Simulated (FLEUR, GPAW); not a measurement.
A FLEUR input for a self-consistent single point of TiPd (P1, 2 atoms in the cell) (DFT, LDA (Vosko-Wilk-Nusair), all-electron FLAPW (FLEUR), scalar-relativistic valence):

Input of the input generator:

```
TiPd crystal
&input film=f /
3.1758000000 0.0000000000 0.0000000000
0.0000000000 3.1758000000 0.0000000000
0.0000000000 0.0000000000 3.1758000000
1.8897261246
1.0 1.0 1.0

2
22 0.5108640000 0.5038890000 0.5031410000
46 -0.0108640000 -0.0038890000 -0.0031410000

&comp jspins=1 /
&exco xctyp='vwn' /
&kpt div1=9 div2=9 div3=9 /
&end /
```

```xml
<?xml version="1.0" encoding="UTF-8" standalone="no"?>
<fleurInput fleurInputVersion="0.39">
   <comment>
      TiPd crystal                                                                                        
   </comment>
   <calculationSetup>
      <cutoffs Kmax="4.2" Gmax="16.8" GmaxXC="16.8" numbands="0"/>
      <scfLoop itmax="80" minDistance="0.00001" maxIterBroyd="25" imix="Anderson" alpha="0.05" precondParam="0.0" spinf="2.0"/>
      <coreElectrons ctail="T" frcor="F" kcrel="0" coretail_lmax="0"/>
      <xcFunctional name="vwn" relativisticCorrections="F"/>
      <magnetism jspins="1"/>
      <soc l_soc="F" theta="0.0" phi="0.0" spav="F"/>
      <expertModes spex="0" secvar="F"/>
      <geometryOptimization l_f="T" forcealpha="1.0" forcemix="BFGS" epsdisp="0.00001" epsforce="0.00001"/>
      <ldaU l_linMix="F" mixParam="0.05" spinf="1.0"/>
   </calculationSetup>
   <cell>
      <bzIntegration valenceElectrons="28.0" mode="gauss" fermiSmearingEnergy="0.00183747">
         <kPointListSelection listName="default-1"/>
         <!-- k-points included here -->
         <xi:include xmlns:xi="http://www.w3.org/2001/XInclude" href="kpts.xml"> </xi:include>
      </bzIntegration>
      <!-- symmetry operations included here -->
      <xi:include xmlns:xi="http://www.w3.org/2001/XInclude" href="sym.xml"> </xi:include>
      <bulkLattice scale="1.0">
         <bravaisMatrix>
            <row-1>    6.0013922265046800     0.0000000000000000     0.0000000000000000</row-1>
            <row-2>    0.0000000000000000     6.0013922265046800     0.0000000000000000</row-2>
            <row-3>    0.0000000000000000     0.0000000000000000     6.0013922265046800</row-3>
         </bravaisMatrix>
      </bulkLattice>
   </cell>
   <atomSpecies>
      <species name="Titanium (Ti)" element="Ti" atomicNumber="22">
         <mtSphere radius="2.37" gridPoints="817" logIncrement="0.015"/>
         <atomicCutoffs lmax="10" lnonsphr="8"/>
         <electronConfig flipSpins="F">
            <coreConfig>(1s1/2) (2s1/2) (2p1/2) (2p3/2)</coreConfig>
            <valenceConfig>(3s1/2) (3p1/2) (3p3/2) (4s1/2) (3d3/2) (3d5/2)</valenceConfig>
            <stateOccupation state="(3d3/2)" spinUp="0.4" spinDown="0.4"/>
            <stateOccupation state="(3d5/2)" spinUp="0.6" spinDown="0.6"/>
         </electronConfig>
         <energyParameters s="4" p="4" d="3" f="4"/>
         <lo type="SCLO" l="0" n="3" eDeriv="0"/>
         <lo type="SCLO" l="1" n="3" eDeriv="0"/>
      </species>
      <species name="Palladium (Pd)" element="Pd" atomicNumber="46">
         <mtSphere radius="2.37" gridPoints="817" logIncrement="0.016"/>
         <atomicCutoffs lmax="10" lnonsphr="8"/>
         <electronConfig flipSpins="F">
            <coreConfig>(1s1/2) (2s1/2) (2p1/2) (2p3/2) (3s1/2) (3p1/2) (3p3/2) (4s1/2) (3d3/2) (3d5/2)</coreConfig>
            <valenceConfig>(4p1/2) (4p3/2) (5s1/2) (4d3/2) (4d5/2)</valenceConfig>
            <stateOccupation state="(5s1/2)" spinUp="0.5" spinDown="0.5"/>
            <stateOccupation state="(4d3/2)" spinUp="1.8" spinDown="1.8"/>
            <stateOccupation state="(4d5/2)" spinUp="2.7" spinDown="2.7"/>
         </electronConfig>
         <energyParameters s="5" p="5" d="4" f="4"/>
         <lo type="SCLO" l="1" n="4" eDeriv="0"/>
      </species>
   </atomSpecies>
   <atomGroups>
      <atomGroup species="Titanium (Ti)">
         <relPos label="                   1">-.4891360000 -.4961110000 -.4968590000</relPos>
         <force calculate="T" relaxXYZ="TTT"/>
      </atomGroup>
      <atomGroup species="Palladium (Pd)">
         <relPos label="                   2">-.0108640000 -.0038890000 -.0031410000</relPos>
         <force calculate="T" relaxXYZ="TTT"/>
      </atomGroup>
   </atomGroups>
   <output dos="F" band="F" slice="F">
      <checks vchk="F" cdinf="F"/>
      <bandDOS minEnergy="-.5*Htr" maxEnergy="0.5*Htr" sigma="0.015" storeEVData="T"/>
      <vacuumDOS vacdos="F" integ="F" star="F" nstars="0" locx1="0.0" locy1="0.0" locx2="0.0" locy2="0.0" nstm="0" tworkf="0.0"/>
      <unfoldingBand unfoldBand="F" supercellX="1" supercellY="1" supercellZ="1"/>
      <plotting iplot="0" polar="F">
         <plot TwoD="T" vec1="  1.0  0.0  0.0" vec2="  0.0  1.0  0.0" vec3="  0.0  0.0  1.0" zero="  0.0  0.0  0.0" file="plot"/>
      </plotting>
      <chargeDensitySlicing numkpt="0" minEigenval="0.0" maxEigenval="0.0" nnne="0" pallst="F"/>
      <specialOutput eonly="F"/>
      <magneticCircularDichroism mcd="F" energyLo="-10.0" energyUp="0.0"/>
   </output>
  <!-- We include the file relax.xml here to enable relaxations (see documentation) -->
  <xi:include xmlns:xi="http://www.w3.org/2001/XInclude" href="relax.xml"> <xi:fallback/> </xi:include>
</fleurInput>
```

Question: Write the same calculation as an input for GPAW.

Answer: One input that does it (others would too):

```python
from ase import Atoms
from ase.units import GPa
from gpaw import GPAW, PW

atoms = Atoms(['Ti', 'Pd'],
              cell=[[3.175800, 0.000000, 0.000000],
                    [0.000000, 3.175800, 0.000000],
                    [0.000000, 0.000000, 3.175800]],
              scaled_positions=[[0.510864, 0.503889, 0.503141],
                                [-0.010864, -0.003889, -0.003141]],
              pbc=True)

calc = GPAW(mode=PW(800),
            xc='LDA',
            kpts=(9, 9, 9),
            occupations={'name': 'methfessel-paxton', 'width': 0.05, 'order': 0},
            nbands=-10,
            convergence={'forces': 0.001},
            symmetry={'symmorphic': False, 'tolerance': 0.0005},
            maxiter=100)

atoms.calc = calc

energy = atoms.get_potential_energy()
print('Energy (eV):', round(energy, 6))
forces = atoms.get_forces()
print('Forces (eV/Ang):')
print(forces.round(5))
stress = atoms.get_stress()
print('Stress (GPa, Voigt):', (stress / GPa).round(4))
```

Basis settings and potentials, where a program has them, do not carry over. This input uses DFT LDA (Perdew-Wang 92), plane waves, GPAW PAW datasets LDA (gpaw-data 1.0.1). LDA parametrisations can differ slightly between programs.

The starting cell comes from a database of computed structures (which also holds hypothetical and non-ambient phases and stackings), without a prior relaxation at this level. Its atoms were displaced at random from the sites of space group no. 221.
